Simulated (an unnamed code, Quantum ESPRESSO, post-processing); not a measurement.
# 2H-NbOSe, 1 layer in an electric field, part 5 of 6

How does 2H-NbOSe, 1 layer respond to a gate-like field without added charge?

Quantum ESPRESSO 7.5; plane-wave DFT, PBE, GBRV ultrasoft pseudopotentials; geometry and cross-check by the unnamed code with PAW datasets.

So far. Step 11 (Ground state: field -0.2 V/Å): The dipole goes from -0.0134 to -0.0581 e Å, 0.2235 e Å per V/Å. Step 12 (Electrostatic potential): The slope in the vacuum is -0.200 eV/Å for an applied -0.20 V/Å, as it should be.

### Step 13. Bands along a path: field -0.2 V/Å

Input file f3.bands.in:

```
&control
  prefix = 'f3.bands'
  outdir = './out'
  pseudo_dir = './pseudo'
  calculation = 'bands'
  tefield = .true.
  dipfield = .true.
/
&system
  ibrav = 0
  nat = 3
  ntyp = 3
  ecutwfc = 40
  ecutrho = 200
  occupations = 'smearing'
  smearing = 'fd'
  degauss = 0.004
  edir = 3
  emaxpos = 0.97
  eopreg = 0.04
  eamp = -0.00388938
  nbnd = 18
/
&electrons
  conv_thr = 1e-07
  mixing_beta = 0.4
  electron_maxstep = 120
  mixing_mode = 'local-TF'
/
ATOMIC_SPECIES
  Se  78.9710  se_pbe_v1.uspp.F.UPF
  Nb  92.9064  nb_pbe_v1.uspp.F.UPF
  O   15.9990  o_pbe_v1.2.uspp.F.UPF
CELL_PARAMETERS angstrom
  3.22273750377080 0.00000000000000 0.00000000000000
  -1.61136875188540 2.79097254799436 0.00000000000000
  0.00000000000000 0.00000000000000 20.05928707260000
ATOMIC_POSITIONS crystal
  Se  0.333333333333 0.666666666667 0.430026154076
  Nb  -0.000000000000 -0.000000000000 0.521031564179
  O   0.333333333333 0.666666666667 0.570289870645
K_POINTS crystal_b
4
  0.0000000000 0.0000000000 0.0000000000 14
  0.5000000000 0.0000000000 0.0000000000 14
  0.3333333333 0.3333333333 0.0000000000 14
  0.0000000000 0.0000000000 0.0000000000 1
```

Started as:

```bash
$ cp -r out/f3.save out/f3.bands.save
$ cp out/f3.xml out/f3.bands.xml
$ OMP_NUM_THREADS=1 mpirun -n 4 pw.x -nk 4 -in f3.bands.in > f3.bands.out
```

Numbers of over 12 decimals in the logs are rounded to 6 here.

Output:

```text
[banner, memory and clock lines left out]
Program PWSCF v.7.5 starts
[citation notice left out]

[...]
bravais-lattice index     =            0
     lattice parameter (alat)  =       6.0901  a.u.
     unit-cell volume          =    1217.5662 (a.u.)^3
     number of atoms/cell      =            3
     number of atomic types    =            3
     number of electrons       =        25.00
     number of Kohn-Sham states=           18
     kinetic-energy cutoff     =      40.0000  Ry
     charge density cutoff     =     200.0000  Ry
     Exchange-correlation= SLA  PW   PBE  PBE
                           (   1   4   3   4   0   0   0)

[...]
PseudoPot. # 1 for Se read from file:
     ./pseudo/se_pbe_v1.uspp.F.UPF
     Pseudo is Ultrasoft + core correction, Zval =  6.0
     Generated by new atomic code, or converted to UPF format
     Using radial grid of  877 points,  6 beta functions with:
                l(1) =   0
                l(2) =   0
                l(3) =   1
                l(4) =   1
                l(5) =   2
                l(6) =   2
     Q(r) pseudized with  8 coefficients,  rinner =    1.300   1.300   1.300
                                                       1.300   1.300

     PseudoPot. # 2 for Nb read from file:
     ./pseudo/nb_pbe_v1.uspp.F.UPF
     Pseudo is Ultrasoft + core correction, Zval = 13.0
     Generated by new atomic code, or converted to UPF format
     Using radial grid of  887 points,  6 beta functions with:
                l(1) =   0
                l(2) =   0
                l(3) =   1
                l(4) =   1
                l(5) =   2
                l(6) =   2
     Q(r) pseudized with  6 coefficients,  rinner =    1.000   1.000   1.000
                                                       1.000   1.000

     PseudoPot. # 3 for O  read from file:
     ./pseudo/o_pbe_v1.2.uspp.F.UPF
     Pseudo is Ultrasoft + core correction, Zval =  6.0
     Generated by new atomic code, or converted to UPF format
     Using radial grid of  737 points,  5 beta functions with:
                l(1) =   0
                l(2) =   0
                l(3) =   1
                l(4) =   1
                l(5) =   2
     Q(r) pseudized with  8 coefficients,  rinner =    0.900   0.900   0.900
                                                       0.900   0.900

     atomic species   valence    mass     pseudopotential
     Se                6.00    78.97100     Se( 1.00)
     Nb               13.00    92.90640     Nb( 1.00)
     O                 6.00    15.99900     O ( 1.00)

     No symmetry found

[...]
number of k points=    43  Fermi-Dirac smearing, width (Ry)=  0.0040
[...]
Dense  grid:    58245 G-vectors     FFT dimensions: (  27,  27, 180)

     Smooth grid:    41661 G-vectors     FFT dimensions: (  25,  25, 160)

     The potential is recalculated from file :
     ./out/f3.bands.save/charge-density

     negative rho (up, down):  2.909E-03 0.000E+00

     Adding external electric field

     Computed dipole along edir(3) :
        Dipole               -0.1098 Ry au,         -0.2791 Debye
        Dipole field         -0.0011 Ry au,

        E field amplitude [Ha a.u.]: -3.8894E-03
        Potential amp.       -0.2006 Ry
        Total length         36.3903 bohr

     Starting wfcs are   21 randomized atomic wfcs

     Band Structure Calculation
     Davidson diagonalization with overlap

     ethr =  4.00E-10,  avg # of iterations = 50.5

     End of band structure calculation

          k = 0.0000 0.0000 0.0000 (  5213 PWs)   bands (ev):

   -56.4970 -32.6857 -32.3174 -32.3174 -19.8229 -14.7610  -6.8452  -6.1859
    -6.1859  -3.6458  -1.6261  -1.6261   0.2651   2.1895   2.1895   2.5020
     2.5020   2.7324

          k = 0.0357 0.0206 0.0000 (  5173 PWs)   bands (ev):

   -56.4963 -32.6842 -32.3252 -32.3190 -19.8171 -14.7475  -6.8298  -6.2010
    -6.1766  -3.6314  -1.6850  -1.6446   0.2506   2.1293   2.2049   2.4185
     2.5019   2.8268

[...]
```

Hardware: 4 MPI ranks of Arm Neoverse V2, shared host.

Band numbers count within the set of bands kept for display. The electronic bands at the labelled points (eV, zero at the Fermi level; # counts the bands kept):

```
  point     #4     #5     #6     #7    #8    #9   #10   #11
      Γ  -2.67  -0.65  -0.65   1.24  3.16  3.16  3.48  3.48
halfway  -3.01  -2.06  -1.09   0.17  2.33  2.92  3.56  4.24
      M  -4.37  -1.87  -1.12  -0.11  2.38  3.00  3.45  4.62
halfway  -4.19  -2.42  -1.88   0.03  2.07  3.16  3.77  4.27
      K  -4.16  -3.55  -1.90  -0.13  1.81  3.35  4.14  4.23
halfway  -3.09  -2.21  -1.52   0.09  2.32  2.85  3.47  4.38
      Γ  -2.67  -0.65  -0.65   1.24  3.16  3.16  3.48  3.48
```

Upper empty bands that drop with the field can be states of the vacuum, held by the sawtooth; they depend on the cell's width.

### Step 14. Valence density

The density shows how far the electrons spill into the vacuum.

Input file f0.rho.in:

```
&inputpp
  prefix = 'f0'
  outdir = './out'
  filplot = 'f0.rho.dat'
  plot_num = 0
/
```

Started as:

```bash
$ OMP_NUM_THREADS=1 mpirun -n 4 pp.x -in f0.rho.in > f0.rho.out
```

Output:

```text
[banner, memory and clock lines left out]
Program POST-PROC v.7.5 starts

          URL

     ./out/f0.save/

     IMPORTANT: XC functional enforced from input :
     Exchange-correlation= PBE
                           (   1   4   3   4   0   0   0)
     Any further DFT definition will be discarded
     Please, verify this is what you really want

     negative rho (up, down):  2.910E-03 0.000E+00

     Adding external electric field

     Computed dipole along edir(3) :
        Dipole               -0.0253 Ry au,         -0.0644 Debye
        Dipole field         -0.0003 Ry au,

        Potential amp.        0.0190 Ry
        Total length         36.3903 bohr

     Calling punch_plot, plot_num =   0
     Writing data to file  f0.rho.dat
     Message from routine chdens:
     namelist plot not found or invalid, exiting
```

Hardware: 4 MPI ranks.

This step gave:

- electrons by integration: 25.00 e

Mean over planes. Valence density, planar mean against z:

```
z (Å)  valence density, planar mean (e/Å³)
  5.0                               5.4e-5
  5.5                               2.3e-4
  6.0                              0.00103
  6.5                              0.00476
  7.0                               0.0220
  7.5                               0.0965
  8.0                                0.285
  8.5                                0.371
  9.0                                0.392
  9.5                                0.384
 10.0                                0.821
 10.5                                 1.07
 11.0                                0.970
 11.5                                0.837
 12.0                                0.264
 12.5                               0.0406
 13.0                              0.00664
 13.5                              0.00115
 14.0                               2.1e-4
 14.5                               4.5e-5
```

Valence density in the ca plane at fractional y = 0.667, with atoms of Se and O within 0.2 Å of it. It is the smooth field of the valence electrons, not physical close to the nuclei.

Ten steps, logarithmic in the rise over the least value, from '0' (0.0 e/Å³) to '9' (6.1 e/Å³), each cell a mean:
```
00000000000000000123333455422100000000000000
00000000000000000122333455421100000000000000
00000000000000001234444344443210000000000000
00000000000000012455554334676420000000000000
00000000000000013556555335899631000000000000
00000000000000013556655335899631000000000000
00000000000000012455554334677420000000000000
00000000000000001344444344443210000000000000
```
Columns run along c (16.0 Å, from fractional 0.08 to 0.87 of the cell), rows up along a (3.2 Å). Atoms in or near the plane, at fractional coordinates: Se at (0.43, 0.33), O at (0.57, 0.33).

The density integrates to 25.000 electrons, as the 25 of the input ask.

### Step 15. Density by pp.x

Input file f2.rho.in:

```
&inputpp
  prefix = 'f2'
  outdir = './out'
  filplot = 'f2.rho.dat'
  plot_num = 0
/
```

Started as:

```bash
$ OMP_NUM_THREADS=1 mpirun -n 4 pp.x -in f2.rho.in > f2.rho.out
```

Hardware: 4 MPI ranks.

### Step 16. Charge moved by a field of 0.2 V/Å

This step gave:

| Item | Value |
| --- | --- |
| largest charge moved across a plane | 0.001157 e/Å² |
| dipole step | -0.9000 eV |

The planar mean by z:

z (Å), planar mean (e/Å³) and a bar from the least value:
```
      2.5    0.00000 ###############
      3.0    0.00000 ###############
      3.5    0.00000 ###############
      4.0    0.00000 ###############
      4.5    0.00000 ###############
      5.0    0.00001 ###############
      5.5    0.00003 ################
      6.0    0.00008 #################
      6.5    0.00020 ###################
      7.0    0.00046 #########################
      7.5    0.00072 ##############################
      8.0    0.00041 #######################
      8.5    0.00022 ####################
      9.0    0.00021 ###################
      9.5   -0.00021 ###########
     10.0   -0.00019 ###########
     10.5    0.00020 ###################
     11.0   -0.00026 ##########
     11.5   -0.00035 ########
     12.0   -0.00072 
     12.5   -0.00050 #####
     13.0   -0.00019 ###########
     13.5   -0.00006 ##############
     14.0   -0.00002 ###############
     14.5   -0.00001 ###############
     15.0    0.00000 ###############
     15.5    0.00000 ###############
     16.0    0.00000 ###############
     16.5    0.00000 ###############
```

The running integral, electrons below z by z:

z (Å), running integral, electrons below z (e/Å²) and a bar:
```
      3.0    0.00000 
      3.5    0.00000 
      4.0    0.00000 
      4.5    0.00000 
      5.0    0.00000 
      5.5    0.00001 
      6.0    0.00004 #
      6.5    0.00011 ###
      7.0    0.00029 ########
      7.5    0.00061 ################
      8.0    0.00090 ########################
      8.5    0.00102 ###########################
      9.0    0.00113 ##############################
      9.5    0.00112 ##############################
     10.0    0.00098 ##########################
     10.5    0.00104 ###########################
     11.0    0.00101 ###########################
     11.5    0.00081 ######################
     12.0    0.00053 ##############
     12.5    0.00022 ######
     13.0    0.00007 ##
     13.5    0.00002 #
     14.0    0.00001 
     14.5    0.00000 
     15.0    0.00000 
     15.5    0.00000 
     16.0    0.00000
```

### Step 17. Polarisability from the dipole between 0 and 0.1 V/A

Numbers from this step:

```
change of slope in the vacuum : 0.10000 eV/Å
polarisability a cell         : 3.220 Å³
sheet polarisability 4πα/A    : 4.498 Å
```

The change of the potential energy, second field less first by z:

z (Å), change of the potential energy, second field less first (eV) and a bar from the least value:
```
      0.0     -0.358 #######
      0.5     -0.697 
      1.0     -0.647 #
      1.5     -0.597 ##
      2.0     -0.547 ###
      2.5     -0.497 ####
      3.0     -0.447 #####
      3.5     -0.397 ######
      4.0     -0.347 #######
      4.5     -0.297 #########
      5.0     -0.247 ##########
      5.5     -0.198 ###########
      6.0     -0.149 ############
      6.5     -0.101 #############
      7.0     -0.059 ##############
      7.5     -0.027 ##############
      8.0     -0.011 ###############
      8.5     -0.004 ###############
      9.0     -0.002 ###############
      9.5     -0.004 ###############
     10.0     -0.002 ###############
     10.5      0.004 ###############
     11.0      0.006 ###############
     11.5      0.014 ###############
     12.0      0.031 ################
     12.5      0.063 ################
     13.0      0.106 #################
     13.5      0.154 ##################
     14.0      0.203 ###################
     14.5      0.253 ####################
     15.0      0.303 #####################
     15.5      0.353 #######################
     16.0      0.403 ########################
     16.5      0.453 #########################
     17.0      0.503 ##########################
     17.5      0.553 ###########################
     18.0      0.603 ############################
     18.5      0.653 #############################
     19.0      0.703 ##############################
     19.5      0.668 #############################
```

### Step 18. Dipole against field

Table of dipole along the normal, dipole moment by applied field:

```
applied field (V/Å)  dipole along the normal, dipole moment (e·Å)
             -0.200                                       -0.0581
              0.000                                       -0.0134
              0.100                                       0.00895
              0.200                                        0.0313
```

### Step 19. The same in the unnamed code: field 0.1 V/Å

As a check, the same structure is run in the unnamed code.

Level of this step: plane-wave DFT, PBE, unnamed-code PAW (unnamed code).

Input file input.yaml:

```yaml
crystal:
  lattice:
    - [3.2227375038, 0.0, 0.0]
    - [-1.6113687519, 2.790972548, 0.0]
    - [0.0, 0.0, 20.0592870726]
  atoms:
    - { symbol: Se, position: [0.3333333333, 0.6666666667, 0.4300261541] }
    - { symbol: Nb, position: [0.0, 0.0, 0.5210315642] }
    - { symbol: O, position: [0.3333333333, 0.6666666667, 0.5702898706] }
kpoints:
  mp_grid: { grid: [12, 12, 1] }
hamiltonian:
  xc: pbe
scf:
  occupations: { method: fermi_dirac, width: 0.054 }
  convergence: { dr2_threshold: 1.0e-09 }
efield:
  axis: 3
  dipole_correction: true
  ramp_position: 0.97
  ramp_width: 0.04
  amplitude: 0.1
output:
  write_potential: true
  write_density: true
  volumetric_format: npy
```

Started as:

```bash
$ dft run input.yaml --threads 4 --pin off --max-ram 8192MiB --backend cpu --events-out ev --progress --plain --runs-dir out
```

Output:

```text
[...]
Crystal: 3 atoms, lattice volume = 180.425 Å³
Basis set: ecut = 420 eV, 3595 PW (Γ)
Bands: 22, of which v1, the nominal top of the filled ones, is band 18 counted from 1 (17 counted from 0)
Symmetry: 6 space group operations
[...]
k-points: 19 of 144 (time reversal used)
[...]
SCF iter   1: F=—  HF=-10594.080368 eV  |F-HF|=—  |Δ(HF+E_count)|=         —  Δρ=7.57e-2  dr2=1.33e1  ethr=3.10e-3  p=0.025 e·Å  D=2.49e-2 V/Å  ΔV_dip=-0.50 eV  dr2_dipole=1.80e-4  V_vac-E_F(+/−)=6.44/5.11 eV  ⟨swp⟩=10.0  Hψ=2365  notcnv=0
[...]
SCF iter  14: F=-10590.770621 eV  HF=-10590.770621 eV  |F-HF|=8.68e-10  |Δ(HF+E_count)|=   6.09e-9  Δρ=2.59e-7  dr2=1.67e-10  ethr=2.86e-12  p=0.009 e·Å  D=9.31e-3 V/Å  ΔV_dip=-0.19 eV  dr2_dipole=1.36e-11  V_vac-E_F(+/−)=6.20/4.56 eV  ⟨swp⟩=3.0  Hψ=937  notcnv=0
SCF 1 converged in 14 iterations: F = -10590.770621 eV  dr2 = 1.67e-10
[...]
SCF converged after 14 iterations
Free energy (F): -10590.770621 eV
[...]
Internal energy: -10590.727804 eV  (E = F + TS)
E sigma→0 (E₀):  -10590.749212 eV
Entropy (-TS):   -0.042817 eV (-14.272 meV/atom)
Fermi energy:    -0.681674 eV
Dipole field:    D = 0.009314 V/Å  (p = 0.009287 e·Å, saw-weighted, corrected)
Work function:   not extracted (applied field tilts the vacuum); planar V_es + V_field profile in the machine report
[...]
--- Band table (eV; the first three rows and the last of 19) ---
  k-point 0: bands = [... 14 lower, -3.3883, -1.3440, -1.3440, 0.5651, 2.4704, 2.4704, 2.7816, 2.7816]
  k-point 1: bands = [... 14 lower, -3.3175, -1.6509, -1.4383, 0.4596, 2.1843, 2.5061, 2.6120, 2.8255]
  k-point 2: bands = [... 14 lower, -3.2187, -2.3866, -1.6347, 0.0299, 1.7819, 2.3806, 2.6928, 3.1471]
  k-point 18: bands = [... 14 lower, -4.8481, -4.2393, -2.6048, -0.8248, 1.1272, 2.6395, 3.4451, 3.5251]
```

The job ended after 3.2 s (4 threads; peak memory 0.45 GiB; 12 s of CPU time).

Numbers from this step:

| Property | Result |
| --- | --- |
| free energy | -10590.7706 eV |
| energy at zero smearing | -10590.7492 eV |
| smearing term TS | 0.04282 eV |
| Fermi energy | -0.6817 eV |
| dipole along the normal | 0.009287 e·Å |

At 0.1 V/Å the unnamed code's dipole is 0.0093 e Å against 0.0090 from pw.x.

### Step 20. Cross-check with the unnamed code: field -0.1 V/Å

input.yaml, as its differences from the input of step 19:

```diff
@@ -21,3 +21,3 @@
   ramp_width: 0.04
-  amplitude: 0.1
+  amplitude: -0.1
 output:
```

Output:

```text
[...]
Crystal: 3 atoms, lattice volume = 180.425 Å³
Basis set: ecut = 420 eV, 3595 PW (Γ)
Bands: 22, of which v1, the nominal top of the filled ones, is band 18 counted from 1 (17 counted from 0)
Symmetry: 6 space group operations
[...]
k-points: 19 of 144 (time reversal used)
[...]
--- Band table (eV; the first three rows and the last of 19) ---
  k-point 0: bands = [... 14 lower, -3.3565, -1.3284, -1.3284, 0.5688, 2.4849, 2.4849, 2.7956, 2.7956]
  k-point 1: bands = [... 14 lower, -3.2861, -1.6342, -1.4220, 0.4642, 2.2046, 2.5225, 2.6111, 2.8374]
  k-point 2: bands = [... 14 lower, -3.1914, -2.3641, -1.6169, 0.0351, 1.8044, 2.3972, 2.6862, 3.1585]
  k-point 18: bands = [... 14 lower, -4.8309, -4.2227, -2.5847, -0.8124, 1.1332, 2.6640, 3.4592, 3.5445]
[key lines of the parts left out:]
SCF converged after 14 iterations
Free energy (F): -10590.773232 eV
Fermi energy:    -0.674777 eV
Dipole field:    D = -0.035477 V/Å  (p = -0.035374 e·Å, saw-weighted, corrected)
```

The job ended after 3.2 s (4 threads; peak memory 0.45 GiB).

Numbers from this step:

- free energy: -10590.7732 eV
- energy at zero smearing: -10590.7518 eV
- smearing term TS: 0.04294 eV
- Fermi energy: -0.6748 eV
- dipole along the normal: -0.03537 e·Å

### Step 21. Dipole against field, the unnamed code

Table of dipole along the normal, dipole moment by applied field:

```
applied field (V/Å)  dipole along the normal, dipole moment (e·Å)
            -0.1000                                       -0.0354
             0.0000                                       -0.0130
             0.1000                                       0.00929
```

[end of part 5 of 6]

[Logs are printed without paths, hosts, clocks, repeated set-up lines and the standing remarks that a program may print on its own settings, such as how far it seeks lower states.]

[Hosts, paths, dates, database ids (printed as entryN), source tags and the programs' standing remarks are cut or masked in the printed files.]

[Maps of the electrostatic potential energy from the unnamed code leave out the sawtooth potential of an applied field or a dipole correction, so their vacuum need not be flat; planar profiles and work functions include it.]
